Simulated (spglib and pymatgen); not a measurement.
## TbGa3Os in Pm-3m

Space group Pm-3m (No. 221); a = b = c = 6.395 Å, α = β = γ = 90.00°

```json
[
 {"atom": "Tb", "site": "3d", "symmetry": "4/mm.m", "x": "0.0000", "y": "0.0000", "z": "0.5000"},
 {"atom": "Ga", "site": "1a", "symmetry": "m-3m", "x": "0.0000", "y": "0.0000", "z": "0.0000"},
 {"atom": "Ga", "site": "8g", "symmetry": ".3m", "x": "0.2916", "y": "0.2916", "z": "0.2916"},
 {"atom": "Os", "site": "3c", "symmetry": "4/mm.m", "x": "0.0000", "y": "0.5000", "z": "0.5000"}
]
```

List all atoms of the conventional cell.

15 atoms, in fractional coordinates:

| atom | x | y | z |
|---|---|---|---|
| Tb | 0.0000 | 0.0000 | 0.5000 |
| Tb | 0.0000 | 0.5000 | 0.0000 |
| Tb | 0.5000 | 0.0000 | 0.0000 |
| Ga | 0.0000 | 0.0000 | 0.0000 |
| Ga | 0.2917 | 0.2917 | 0.2917 |
| Ga | 0.2917 | 0.2917 | 0.7083 |
| Ga | 0.2917 | 0.7083 | 0.2917 |
| Ga | 0.2917 | 0.7083 | 0.7083 |
| Ga | 0.7083 | 0.2917 | 0.2917 |
| Ga | 0.7083 | 0.2917 | 0.7083 |
| Ga | 0.7083 | 0.7083 | 0.2917 |
| Ga | 0.7083 | 0.7083 | 0.7083 |
| Os | 0.0000 | 0.5000 | 0.5000 |
| Os | 0.5000 | 0.0000 | 0.5000 |
| Os | 0.5000 | 0.5000 | 0.0000 |

Structure: Materials Project mp-18462, relaxed with DFT. (spglib and pymatgen; tolerance 0.01 Å.)
